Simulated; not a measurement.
Unnamed-code run on a (111) slab of Ni (cut from a parent of space group no. 225; 5 atoms in the cell): self-consistent single point.

Method of the run: PBE (plane waves, PAW; the unnamed code).

```
Ni
1.0
    2.48155     0.00000     0.00000
    1.24077     2.14908     0.00000
    0.00000     0.00000    22.10469
Ni
5
Direct
  0.00000   0.00000   0.31667
  0.33333   0.33333   0.40834
  0.66667   0.66667   0.50000
  0.00000   0.00000   0.59166
  0.33333   0.33333   0.68332
```
Moments meant for the start (each program seeds them in its own way; μB, in the order of the atoms Ni Ni Ni Ni Ni): 2.0 2.0 2.0 2.0 2.0.

Reference input (self-consistent single point, DFT, PBE, plane waves, default PAW files): basis.ecutwfc = 420 eV; kpoints.mp_grid.grid = 14 14 1; hamiltonian.xc = pbe; hamiltonian.pseudopotentials = {kind: paw} (the program's default PAW files); magnetization.spin_polarized = true; scf.occupations.method = gaussian; scf.occupations.width = 0.1 eV. This run's input differs from it in these lines:

Input for the unnamed code:
```diff
@@ -15,3 +15,3 @@
 kpoints:
-  mp_grid: { grid: [14, 14, 1] }
+  mp_grid: { grid: [15, 15, 1] }
 hamiltonian:
```

Output, abridged:

```
SCF iter   1: F=—  HF=-29193.861683 eV  |F-HF|=—  |Δ(HF+E_count)|=         —  Δρ=1.01e-1 (↑1.01e-1 ↓6.69e-2)  dr2=3.71e0  dr2_m=7.32e0  M=4.844 μB ∫|m|=5.224 μB  β_m=0.30  ethr=3.10e-3  ⟨swp⟩=10.1  Hψ=15954  notcnv=0  defer=56
Mixer restart at iter 1: flushing history
all-band conjugate gradients solve this SCF's bands
preconditioner: auto → LDOS
spin=Collinear: LDOS preconditioning applied to the charge; magnetization (m = ρ↑ − ρ↓) channel mixes plain (no charge-response kernel on spin).
   [... lines left out ...]
SCF iter  13: F=—  HF=-29197.341309 eV  |F-HF|=—  |Δ(HF+E_count)|=   1.20e-7  Δρ=4.61e-6 (↑2.22e-6 ↓4.61e-6)  dr2=5.22e-8  dr2_m=5.39e-9  M=3.392 μB ∫|m|=3.901 μB  β_m=0.75  ethr=2.77e-10  ⟨swp⟩=2.1  Hψ=4796  notcnv=0  defer=331
SCF iter  14: F=-29197.341309 eV  HF=-29197.341309 eV  |F-HF|=3.03e-8  |Δ(HF+E_count)|=  2.40e-10  Δρ=3.62e-6 (↑2.19e-6 ↓3.62e-6)  dr2=3.65e-8  dr2_m=1.50e-9  M=3.392 μB ∫|m|=3.901 μB  ethr=5.80e-11  ⟨swp⟩=12.2  Hψ=17616  notcnv=0
SCF 1 converged in 14 iterations: F = -29197.341309 eV  dr2 = 3.65e-8
Magnetization: 3.3918 μB (46.6959 up, 43.3041 down)
Absolute magnetization: 3.9054 μB (∫|ρ↑−ρ↓|, with the PAW one-centre terms)
Spin contamination: 0.0487 ħ² per cell (⟨S²⟩ above its minimum at these occupations)
Per-site moments (μB) at R_I (Å): [(0.724677140863812, 1.0236388494383561), (0.7272463454756218, 1.0236334138681187), (0.699019335589261, 1.0236334138681187), (0.7272463454756228, 1.0236334138681187), (0.7246771408638113, 1.0236388494383561)]
Free energy (F): -29197.341309 eV
Internal energy: -29197.298112 eV  (E = F + TS)
E sigma→0 (E₀):  -29197.319710 eV
Entropy (-TS):   -0.043196 eV (-8.639 meV/atom)
Fermi energy:    5.733249 eV
--- Forces (eV/Å), atoms counted from 1 ---
  atom   1  Ni    -0.00000000     0.00000000     0.10265174
   [... lines left out ...]
  atom   5  Ni     0.00000000    -0.00000000    -0.10265174
--- Stress (GPa, compression-positive) ---
       -1.613800       0.000000       0.000000
        0.000000      -1.613800      -0.000000
        0.000000      -0.000000      -0.358802
  P = ⅓ Tr σ = -1.1955 GPa (-11.955 kbar)
  The stress holds the Pulay correction. Without it, at fixed plane waves, as pw.x and ABINIT print it: P = -1.2227 GPa
```

The run converged in 14 iterations. 

The starting cell has typed, rounded lattice constants, without a prior relaxation at this level. The slab is cut from that crystal, and its faces are unrelaxed. Its lattice was rescaled by up to half a per cent. The magnetic order is the one reached from the typed start; others were not searched systematically.

These are the values that this program gave, and no reference: magnetic slabs can end in a higher state.

Cost on one core of a shared machine: roughly 40 s.
